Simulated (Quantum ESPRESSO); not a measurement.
A self-consistent single point of SrO (Fm-3m, 2 atoms in the cell) with Quantum ESPRESSO

Method: PBEsol, GBRV 1.5 ultrasoft (PBESOL) pseudopotentials (plane waves; Quantum ESPRESSO 7.5).

This input was run:

```fortran
&CONTROL
 calculation = 'scf'
 prefix = 'SrO'
 outdir = './work'
 pseudo_dir = './'
 tprnfor = .true.
 tstress = .true.
/
&SYSTEM
 ibrav = 0
 nat = 2
 ntyp = 2
 ecutwfc = 40
 ecutrho = 200
 occupations = 'smearing'
 smearing = 'fermi-dirac'
 degauss = 0.0036749
/
&ELECTRONS
 conv_thr = 1.0d-9
/
ATOMIC_SPECIES
Sr    87.6200  sr_pbesol_v1.uspp.F.UPF
O     15.9990  o_pbesol_v1.2.uspp.F.UPF
ATOMIC_POSITIONS {crystal}
Sr    0.000000000    0.000000000    0.000000000
O     0.500000000    0.500000000    0.500000000
K_POINTS {automatic}
8 8 8  0 0 0
CELL_PARAMETERS {bohr}
   0.000000000     4.851115935     4.851115935
   4.851115935     0.000000000     4.851115935
   4.851115935     4.851115935     0.000000000
```

Output (repeated stretches shortened):

```
     Message from routine setup:
     using ibrav=0 with symmetry is DISCOURAGED, use correct ibrav instead
     G-vector sticks info
     --------------------
     sticks:   dense  smooth     PW     G-vecs:    dense   smooth      PW
     Sum         649     511    163                10969     7799    1411

     bravais-lattice index     =            0
     lattice parameter (alat)  =       6.8605  a.u.
     unit-cell volume          =     228.3258 (a.u.)^3
     number of atoms/cell      =            2
     number of atomic types    =            2
     number of electrons       =        16.00
     number of Kohn-Sham states=           12
     kinetic-energy cutoff     =      40.0000  Ry
     charge density cutoff     =     200.0000  Ry
     scf convergence threshold =      1.0E-09
     mixing beta               =       0.7000
     number of iterations used =            8  plain     mixing
     Exchange-correlation= SLA  PW   PSX  PSC
                           (   1   4  10   8   0   0   0)

     crystal axes: (cart. coord. in units of alat)
               a(1) = (   0.000000   0.707107   0.707107 )
               a(2) = (   0.707107   0.000000   0.707107 )
               a(3) = (   0.707107   0.707107   0.000000 )

     reciprocal axes: (cart. coord. in units 2 pi/alat)
               b(1) = ( -0.707107  0.707107  0.707107 )
               b(2) = (  0.707107 -0.707107  0.707107 )
               b(3) = (  0.707107  0.707107 -0.707107 )

     ./sr_pbesol_v1.uspp.F.UPF
     Pseudo is Ultrasoft + core correction, Zval = 10.0
     Using radial grid of  883 points,  6 beta functions with:
     Q(r) pseudized with  6 coefficients,  rinner =    1.400   1.400   1.400
                                                       1.400   1.400

     ./o_pbesol_v1.2.uspp.F.UPF
     Pseudo is Ultrasoft + core correction, Zval =  6.0
     Using radial grid of  737 points,  5 beta functions with:
     Q(r) pseudized with  8 coefficients,  rinner =    0.900   0.900   0.900
                                                       0.900   0.900

     atomic species   valence    mass     pseudopotential
     Sr               10.00    87.62000     Sr( 1.00)
     O                 6.00    15.99900     O ( 1.00)

     48 Sym. Ops., with inversion, found

   Cartesian axes

     site n.     atom                  positions (alat units)
         1        Sr     tau(   1) = (   0.0000000   0.0000000   0.0000000  )
         2        O      tau(   2) = (   0.7071068   0.7071068   0.7071068  )

     number of k points=    29  Fermi-Dirac smearing, width (Ry)=  0.0037
                       cart. coord. in units 2pi/alat
        k(    1) = (   0.0000000   0.0000000   0.0000000), wk =   0.0039062
        k(    2) = (   0.0883883   0.0883883  -0.0883883), wk =   0.0312500
        k(    3) = (   0.1767767   0.1767767  -0.1767767), wk =   0.0312500
   [... 26 lines left out ...]

     Dense  grid:    10969 G-vectors     FFT dimensions: (  32,  32,  32)

     Smooth grid:     7799 G-vectors     FFT dimensions: (  27,  27,  27)

     Initial potential from superposition of free atoms

     starting charge      15.9692, renormalised to      16.0000

     negative rho (up, down):  6.387E-02 0.000E+00

     Self-consistent Calculation

     iteration #  1     ecut=    40.00 Ry     beta= 0.70
     Davidson diagonalization with overlap
     ethr =  1.00E-02,  avg # of iterations =  2.0

     negative rho (up, down):  6.459E-02 0.000E+00

     total energy              =    -102.17358520 Ry
     estimated scf accuracy    <       0.72791076 Ry

     iteration #  2     ecut=    40.00 Ry     beta= 0.70
     Davidson diagonalization with overlap
     ethr =  4.55E-03,  avg # of iterations =  3.3

     negative rho (up, down):  6.524E-02 0.000E+00

     total energy              =    -102.07826245 Ry
     estimated scf accuracy    <       2.52930320 Ry

     iteration #  3     ecut=    40.00 Ry     beta= 0.70
     Davidson diagonalization with overlap
     ethr =  4.55E-03,  avg # of iterations =  2.6

     negative rho (up, down):  6.957E-02 0.000E+00

     total energy              =    -102.54860114 Ry
     estimated scf accuracy    <       0.01971289 Ry

   [... 8 blocks of this kind left out ...]

     iteration # 12     ecut=    40.00 Ry     beta= 0.70
     Davidson diagonalization with overlap
     ethr =  3.60E-11,  avg # of iterations =  2.0

     negative rho (up, down):  6.673E-02 0.000E+00

     total energy              =    -102.55330789 Ry
     estimated scf accuracy    <       0.00000001 Ry

     iteration # 13     ecut=    40.00 Ry     beta= 0.70
     Davidson diagonalization with overlap
     ethr =  3.60E-11,  avg # of iterations =  2.2

     negative rho (up, down):  6.673E-02 0.000E+00

     End of self-consistent calculation

          k = 0.0000 0.0000 0.0000 (   941 PWs)   bands (ev):

   -24.2242  -7.0093  -5.8732  -5.8732  -5.8732   7.9277   7.9277   7.9277
    11.8256  14.1575  14.1575  14.1575

          k = 0.0884 0.0884-0.0884 (   959 PWs)   bands (ev):

   -24.2034  -7.3768  -5.8858  -5.8858  -5.5570   7.4639   7.7314   7.7314
    12.5351  13.9811  14.4647  14.4647

   [... 27 blocks of this kind left out ...]

     the Fermi energy is    10.1358 ev

!    total energy              =    -102.55330789 Ry
     estimated scf accuracy    <          8.9E-10 Ry
     smearing contrib. (-TS)   =      -0.00000000 Ry
     internal energy E=F+TS    =    -102.55330789 Ry

     The total energy is F=E-TS. E is the sum of the following terms:
     one-electron contribution =     -15.91363481 Ry
     hartree contribution      =      16.61145274 Ry
     xc contribution           =     -25.50518050 Ry
     ewald contribution        =     -77.74594533 Ry

     convergence has been achieved in  13 iterations

     negative rho (up, down):  6.673E-02 0.000E+00

     Forces acting on atoms (cartesian axes, Ry/au):

     atom    1 type  1   force =     0.00000000    0.00000000    0.00000000
     atom    2 type  2   force =     0.00000000    0.00000000    0.00000000

     Total force =     0.000000     Total SCF correction =     0.000000

     negative rho (up, down):  6.673E-02 0.000E+00
          total   stress  (Ry/bohr**3)                   (kbar)     P=       -6.07
  -0.00004127   0.00000000  -0.00000000           -6.07        0.00       -0.00
   0.00000000  -0.00004127  -0.00000000            0.00       -6.07       -0.00
  -0.00000000   0.00000000  -0.00004127           -0.00        0.00       -6.07

   JOB DONE.
```

The run converged in 13 iterations.

The starting cell has typed, rounded lattice constants, without a prior relaxation at this level. Its lattice was rescaled by up to half a per cent.
